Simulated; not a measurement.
# K3AuS (built on the sites of a database entry of K3AuO): following an unstable mode, part 2 of 2

Aim: this structure of K3AuS (built on the sites of a database entry of K3AuO) is to be tested for unstable modes, and one is followed downhill.

DFT PBEsol, scalar-relativistic, plane waves, PAW.

So far, highest frequency on the path or at a solved wavevector (cm⁻¹): step 2 (phonons on a q mesh) 262. Also lowest frequency on the path (cm⁻¹): step 2 -53.3.

The structure was built from a prototype and need not be the compound's stable phase.

## Step 6: Relaxing from the distorted cell

Starting from the lowest point found, all atoms and the cell are let go, so that strain and other modes of the same symmetry can join in.

File input.yaml:

```yaml
crystal:
  lattice:
    - [5.9119141002, 5.9119141002, 0.0]
    - [5.9119141002, 0.0, 5.9119141002]
    - [5.9119141002, 0.0, -5.9119141002]
  atoms:
    - { symbol: K, position: [0.5717642478, -0.0717642478, -0.0717642478] }
    - { symbol: K, position: [0.4282357522, 0.5717642478, 0.5717642478] }
    - { symbol: K, position: [0.5, 0.0358821239, 0.4641178761] }
    - { symbol: K, position: [0.5, 0.4641178761, 0.0358821239] }
    - { symbol: K, position: [0.0, 0.4641178761, 0.0358821239] }
    - { symbol: K, position: [0.0, 0.0358821239, 0.4641178761] }
    - { symbol: Au, position: [0.0, 0.0, 0.0] }
    - { symbol: Au, position: [0.0, 0.5, 0.5] }
    - { symbol: S, position: [0.5, 0.25, 0.75] }
    - { symbol: S, position: [0.5, 0.75, 0.25] }
kpoints:
  mp_grid: { grid: [4, 4, 4] }
hamiltonian:
  xc: pbesol
scf:
  occupations: { method: fixed }
output:
  forces: true
  stress: true
  eigenvalues: true
relax:
  adjacent_minimum: "off"
  f_tol: 0.002
  max_steps: 120
  cell: { stress_tol: 0.03 }
```

Launch:

```bash
$ dft run input.yaml --threads 8 --pin off --max-ram 14336MiB --backend cpu --events-out ev --progress --plain --runs-dir out
```

Numbers of over 12 decimals in the logs are rounded to 6 here.

Log:

```text
[...]
Crystal: 10 atoms, lattice volume = 413.251 Å³
Basis set: ecut = 420 eV, 7991 PW (Γ), exchange–correlation on 120×120×120 points (8 copies of the dense FFT grid, shifted against one another)
Bands: 63, of which v1, the nominal top of the filled ones, is band 52 counted from 1 (51 counted from 0)
Symmetry: 8 space group operations
[...]
k-points: 18 of 64
[...]
SCF iter   1: F=—  HF=-36885.826905 eV  |F-HF|=—  |Δ(HF+E_count)|=         —  Δρ=1.97e-3  dr2=2.14e-2  ethr=1.77e-3  ⟨swp⟩=4.9  Hψ=3438  notcnv=0  defer=153
[...]
SCF iter   7: F=-36885.829341 eV  HF=-36885.829341 eV  |F-HF|=1.09e-7  |Δ(HF+E_count)|=   1.82e-6  Δρ=2.79e-6  dr2=6.70e-8  ethr=9.62e-11  ⟨swp⟩=15.3  Hψ=7695  notcnv=0
SCF 1 converged in 7 iterations: F = -36885.829341 eV  dr2 = 6.70e-8
[...]
relax step   1: F+E_penalty+E_count = -36885.82934086 eV  Δ(F+E_penalty+E_count) = +0.000e0 eV  max|allowed force component| = 1.224e-1 eV/Å  Δτ_max = 0.0000 Å  P = -0.332 GPa  Ω = 413.251 Å³  (7 SCF iters, dr2 threshold 1.00e-7 eV, accepted)
Crystal: 10 atoms, lattice volume = 409.309 Å³
Basis set: ecut = 420 eV, 7919 PW (Γ), exchange–correlation on 120×120×120 points (8 copies of the dense FFT grid, shifted against one another)
[...]
iter 1 solved again at ethr=3.18e-5 eV; its pass at ethr=3.10e-3 eV (dr2=3.31e-2 eV) is discarded
[...]
SCF iter   6: F=-36885.878804 eV  HF=-36885.878804 eV  |F-HF|=4.02e-8  |Δ(HF+E_count)|=   5.28e-6  Δρ=9.69e-6  dr2=6.44e-7  ethr=9.00e-10  ⟨swp⟩=13.7  Hψ=6038  notcnv=0
SCF 2 converged in 6 iterations: F = -36885.878804 eV  dr2 = 6.44e-7
relax step   2: F+E_penalty+E_count = -36885.87880398 eV  Δ(F+E_penalty+E_count) = -4.946e-2 eV  max|allowed force component| = 1.247e-1 eV/Å  Δτ_max = 0.0622 Å  P = -0.289 GPa  Ω = 409.309 Å³  energy of the carried Pulay correction = +8.761e-5 eV  (6 SCF iters, dr2 threshold 9.36e-7 eV, accepted)
Crystal: 10 atoms, lattice volume = 396.477 Å³
Basis set: ecut = 420 eV, 7759 PW (Γ), exchange–correlation on 120×120×120 points (8 copies of the dense FFT grid, shifted against one another)
[...]
SCF iter   7: F=-36886.038609 eV  HF=-36886.038609 eV  |F-HF|=9.12e-7  |Δ(HF+E_count)|=   1.76e-5  Δρ=9.98e-6  dr2=7.90e-7  ethr=9.35e-10  ⟨swp⟩=13.3  Hψ=7251  notcnv=0
SCF 3 converged in 7 iterations: F = -36886.038609 eV  dr2 = 7.90e-7
relax step   3: F+E_penalty+E_count = -36886.03860942 eV  Δ(F+E_penalty+E_count) = -1.598e-1 eV  max|allowed force component| = 9.309e-2 eV/Å  Δτ_max = 0.1951 Å  P = -0.147 GPa  Ω = 396.477 Å³  energy of the carried Pulay correction = +3.787e-4 eV  (7 SCF iters, dr2 threshold 9.73e-7 eV, accepted)
[...]
relax step   4: F+E_penalty+E_count = -36886.10766334 eV  Δ(F+E_penalty+E_count) = -6.905e-2 eV  max|allowed force component| = 3.300e-2 eV/Å  Δτ_max = 0.1961 Å  P = +0.061 GPa  Ω = 385.319 Å³  energy of the carried Pulay correction = +6.394e-4 eV  (8 SCF iters, dr2 threshold 5.42e-7 eV, accepted)
[...]
relax step   5: F+E_penalty+E_count = -36886.11200110 eV  Δ(F+E_penalty+E_count) = -4.338e-3 eV  max|allowed force component| = 1.715e-2 eV/Å  Δτ_max = 0.0407 Å  P = +0.042 GPa  Ω = 387.146 Å³  energy of the carried Pulay correction = +5.962e-4 eV  (7 SCF iters, dr2 threshold 6.81e-8 eV, accepted)
[...]
relax step   6: F+E_penalty+E_count = -36886.11216253 eV  Δ(F+E_penalty+E_count) = -1.614e-4 eV  max|allowed force component| = 1.121e-2 eV/Å  Δτ_max = 0.0220 Å  P = -0.012 GPa  Ω = 388.345 Å³  energy of the carried Pulay correction = +5.680e-4 eV  (7 SCF iters, dr2 threshold 1.84e-8 eV, accepted)
[...]
relax step   7: F+E_penalty+E_count = -36886.11274569 eV  Δ(F+E_penalty+E_count) = -5.832e-4 eV  max|allowed force component| = 1.315e-3 eV/Å  Δτ_max = 0.0114 Å  P = +0.000 GPa  Ω = 387.934 Å³  energy of the carried Pulay correction = +5.777e-4 eV  (7 SCF iters, dr2 threshold 7.86e-9 eV, accepted)
[...]
relax step   8: F+E_penalty+E_count = -36886.11276908 eV  Δ(F+E_penalty+E_count) = -2.338e-5 eV  max|allowed force component| = 6.200e-4 eV/Å  Δτ_max = 0.0033 Å  P = -0.002 GPa  Ω = 387.897 Å³  energy of the carried Pulay correction = +5.785e-4 eV  (9 SCF iters, accepted)
[...]
SCF iter   5: F=-36886.112106 eV  HF=-36886.112106 eV  |F-HF|=1.46e-11  |Δ(HF+E_count)|=   1.62e-9  Δρ=8.74e-8  dr2=3.07e-11  ethr=1.00e-12  ⟨swp⟩=15.8  Hψ=7709  notcnv=0
SCF 9 converged in 5 iterations: F = -36886.112106 eV  dr2 = 3.07e-11
relax step   9: F+E_penalty+E_count = -36886.11210583 eV  Δ(F+E_penalty+E_count) = +6.633e-4 eV  max|allowed force component| = 6.185e-4 eV/Å  Δτ_max = 0.0000 Å  P = -0.001 GPa  Ω = 387.897 Å³  stress off target by 3.22e-3 GPa  SCF on the basis re-selected at this cell (its energy is not comparable with the rows above)  (5 SCF iters)
basis re-selected at this cell: Δ(F+E_penalty+E_count) = +6.633e-4 eV, ΔP = +0.001 GPa vs the last step (what re-selecting the basis moved, of the pressure what is left beyond the Pulay correction that the steps carried, after the strain that the cell walked since its last selection, with what the two solves' SCF thresholds leave and, on support functions, any second-order correction that the steps lacked; it is no m [...]
SCF converged after 5 iterations
Free energy (F): -36886.112106 eV
[...]
Internal energy: -36886.112106 eV  (E = F + TS)
E sigma→0 (E₀):  -36886.112106 eV
Fermi energy:    2.943072 eV
[...]
--- Forces (eV/Å), atoms counted from 1 ---
  atom   1  K      0.00061854    -0.00061854     0.00000000
  atom   2  K     -0.00061854     0.00061854    -0.00000000
  atom   3  K      0.00000000    -0.00000000     0.00018359
  atom   4  K      0.00000000    -0.00000000    -0.00018359
  atom   5  K      0.00000000     0.00000000    -0.00018359
  atom   6  K     -0.00000000     0.00000000     0.00018359
  atom   7  Au     0.00014517    -0.00014517    -0.00000000
  atom   8  Au    -0.00014517     0.00014517     0.00000000
  atom   9  S      0.00000000     0.00000000     0.00000000
  atom  10  S      0.00000000    -0.00000000     0.00000000
  max |Σ_I F_I| component: 3.25e-19 eV/Å
--- Stress (GPa, compression-positive) ---
        0.000324      -0.000316       0.000000
       -0.000316       0.000324      -0.000000
        0.000000      -0.000000      -0.003222
  P = ⅓ Tr σ = -0.0009 GPa (-0.009 kbar)
--- Band table (eV; the first three rows and the last of 18) ---
  k-point 0: bands = [... 48 lower, 2.3740, 2.8064, 2.8799, 2.9207, 5.4897, 5.4965, 5.6532, 6.5839, ... 7 higher]
  k-point 1: bands = [... 48 lower, 2.4280, 2.7267, 2.7855, 2.8600, 5.5309, 5.5618, 5.6671, 5.9839, ... 7 higher]
  k-point 2: bands = [... 48 lower, 2.5620, 2.6114, 2.6184, 2.6633, 5.3379, 5.6428, 5.7067, 5.8772, ... 7 higher]
  k-point 17: bands = [... 48 lower, 2.5539, 2.5539, 2.8666, 2.8666, 4.9608, 4.9608, 5.9257, 5.9257, ... 7 higher]
--- Relaxed structure (8 steps of the walk, 8 accepted, 1 SCFs on fresh bases) ---
  F+E_penalty+E_count = -36886.11210583 eV   max|allowed force component| = 6.185e-4 eV/Å   (the final SCF, on the basis selected at the relaxed cell)
  cell:  # Å, volume = 387.8968 Å³
    - [5.817630, 5.817630, 0.0]
    - [5.805819, 0.011811, 5.753883]
    - [5.805819, 0.011811, -5.753883]
  atoms:
    - { symbol: K, position: [0.623117, -0.123117, -0.123117] }
    - { symbol: K, position: [0.376883, 0.623117, 0.623117] }
    - { symbol: K, position: [0.5, 0.070489, 0.429511] }
    - { symbol: K, position: [0.5, 0.429511, 0.070489] }
    - { symbol: K, position: [-4.336808689942018e-19, 0.429511, 0.070489] }
    - { symbol: K, position: [-4.336808689942018e-19, 0.070489, 0.429511] }
    - { symbol: Au, position: [-0.030219, 0.030219, 0.030219] }
    - { symbol: Au, position: [0.030219, 0.469781, 0.469781] }
    - { symbol: S, position: [0.5, 0.250000, 0.750000] }
    - { symbol: S, position: [0.5, 0.750000, 0.250000] }
```

The job ended after 72 s (8 threads of Arm Neoverse N1, shared host; peak memory 1.6 GiB).

The steps of the relaxation:

```csv
step,energy less that of the first step (eV),largest force component (eV/Å),pressure (GPa),volume (Å³)
1,0.0000,0.1224,-0.33,413.25
2,-0.0495,0.1247,-0.29,409.31
3,-0.2093,0.0931,-0.15,396.48
4,-0.2783,0.0330,0.06,385.32
5,-0.2827,0.0172,0.04,387.15
6,-0.2828,0.0112,-0.01,388.35
7,-0.2834,0.0013,0.00,387.93
8,-0.2834,0.0006,0.00,387.90
9*,-0.2828,0.0006,0.00,387.90
```

Relaxation steps marked * repeat the geometry before them on a plane-wave basis chosen anew for their cell, so energy and pressure can jump there.

Forces are held to the 8 operations that the run works with; a distortion that breaks them can't arise in this run.

```csv
"conventional cell, symmetrised",before,after,change
a (Å),8.361,8.227,-1.6 %
b (Å),11.824,11.508,-2.7 %
c (Å),8.361,8.194,-2.0 %
volume (Å³/atom),41.33,38.79,-6.1 %
```

The atoms that moved most (Å, as changes of fractional coordinates times the final cell):

```csv
atom,dx,dy,dz,length
K2,0.298,-0.298,0.000,0.421
K1,-0.298,0.298,0.000,0.421
K6,0.000,0.000,0.398,0.398
K3,0.000,0.000,0.398,0.398
K4,0.000,0.000,-0.398,0.398
K5,0.000,0.000,-0.398,0.398
Au8,-0.175,0.175,0.000,0.248
Au7,0.175,-0.175,0.000,0.248
```

The relaxed structure:

```xyz
10
Lattice="5.8176 5.8176 0.0000 5.8058 0.0118 5.7539 5.8058 0.0118 -5.7539" Properties=species:S:1:pos:R:3 pbc="T T T"
K     2.1955    3.6222    0.0000
K     9.4280    2.2073    0.0000
K     5.8117    2.9147   -2.0658
K     5.8117    2.9147    2.0658
K     2.9029    0.0059    2.0658
K     2.9029    0.0059   -2.0658
Au    0.1751   -0.1751    0.0000
Au    5.6307    0.1869    0.0000
S     8.7146    2.9206   -2.8769
S     8.7146    2.9206    2.8769
```

This step gave:

```
pressure          : -8.58e-4 GPa
gap on the k-mesh : 1.588 eV
volume per atom   : 38.79 Å³
```

The distorted start has space group Imma; the relaxation ends in Imma.

## Step 7: What came out

```json
{
 "unstable mode of the parent": "q = (-0.5, -0.5, -0.5), 53i cm⁻¹",
 "depth at the lowest point sampled": "23.3 meV/atom",
 "largest atomic shift at that point": "0.6 Å",
 "space group reached (within 0.01 Å)": "Imma",
 "energy gained over the parent (first relaxation, on the mesh of the frozen mode)": "51.6 meV/atom",
 "volume per atom, phase reached": "38.8 Å³",
 "gap on the k-mesh, phase reached": "1.59 eV"
}
```

In words: Along this mode the structure falls into Imma, 51.6 meV/atom below the parent. At the parent's cell the well is 23.33 meV/atom deep on the steps tried, with its lowest point at a shift of 0.6 Å. That is the last step tried, so the steps alone don't bracket the bottom of the well. Relaxing atoms and cell changes the gain by +28.28 meV/atom against the lowest step (energies at zero smearing). The modes of the phase reached were not computed on this path. Of the 4 patterns followed to their end from this parent, this one reaches the lowest energy. Each path keeps the symmetry of its pattern, so a lower phase may lie along a pattern not tried. Spin-orbit coupling is left out, which can matter for the heavy elements here. The starting cell was built on a prototype and not taken from a measurement, so the phase need not exist.

[Logs are printed without paths, hosts, clocks, repeated set-up lines and the standing remarks that a program may print on its own settings, such as how far it seeks lower states.]

[Hosts, paths, dates, database ids (printed as entryN), source tags and the programs' standing remarks are cut or masked in the printed files.]
